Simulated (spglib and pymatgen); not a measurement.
## Na₃V(SO₄)₃: a form to analyse

An unreduced description of a crystal follows.

```
Na3V(SO4)3
1.0
   13.66577     7.88994    -3.08830
   -6.83289     3.94497     3.08830
    6.83289   -11.83490     0.00000
Na O S V
6 24 6 2
Direct
  0.88583   0.05200   0.29936
  0.59743   0.71620   0.48236
  0.35683   0.52300   0.15026
  0.12643   0.24520   0.63146
  0.97733   0.09610   0.01136
  0.50593   0.67210   0.77036
  0.26033   0.76460   0.49596
  0.22293   0.00360   0.28576
  0.26973   0.75130   0.05136
  0.92023   0.40180   0.09756
  0.87403   0.35560   0.70186
  0.71643   0.14330   0.88616
  0.21353   0.01690   0.73036
  0.86963   0.86930   0.50656
  0.76683   0.62490   0.89556
  0.50013   0.78540   0.02136
  0.72933   0.72900   0.62006
  0.98313   0.98280   0.76036
  0.03073   0.45760   0.65476
  0.75393   0.03920   0.16166
  0.15523   0.93590   0.04776
  0.98493   0.76560   0.11546
  0.56303   0.36640   0.68416
  0.22113   0.07920   0.58126
  0.49833   0.00260   0.66626
  0.60923   0.41260   0.07986
  0.32803   0.83230   0.73396
  0.45253   0.31060   0.12696
  0.61363   0.89890   0.27516
  0.26213   0.68900   0.20046
  0.83993   0.26450   0.93696
  0.18943   0.61400   0.07466
  0.50563   0.36600   0.05656
  0.29383   0.15420   0.70706
  0.97763   0.40220   0.72516
  0.64333   0.50370   0.84476
  0.24163   0.38410   0.39086
  0.74163   0.38410   0.39086
```

Question: Find the space group, the conventional cell and the occupied Wyckoff positions.

Answer: Trigonal, point group -3, Pearson symbol hR38; the primitive cell holds 38 atoms. Sites, in one of the equivalent choices of origin:

Space group R-3, hexagonal axes (No. 148); a = b = 13.6658 Å, c = 9.2649 Å, α = β = 90.00°, γ = 120.00°

```
atom  site  symmetry       x       y       z
----  ----  --------  ------  ------  ------
Na     18f         1  0.4406  0.0304  0.1746
V       3a       -3.  0.0000  0.0000  0.0000
V       3b       -3.  0.0000  0.0000  0.5000
S      18f         1  0.1871  0.0247  0.2607
O      18f         1  0.0342  0.1361  0.3794
O      18f         1  0.4183  0.1860  0.0536
O      18f         1  0.0276  0.2867  0.2615
O      18f         1  0.0089  0.1314  0.1191
```

The structure is the DFT-relaxed one (GGA, GGA+U or r2SCAN) of Materials Project entry mp-541424. (spglib and pymatgen; tolerance 0.01 Å.)
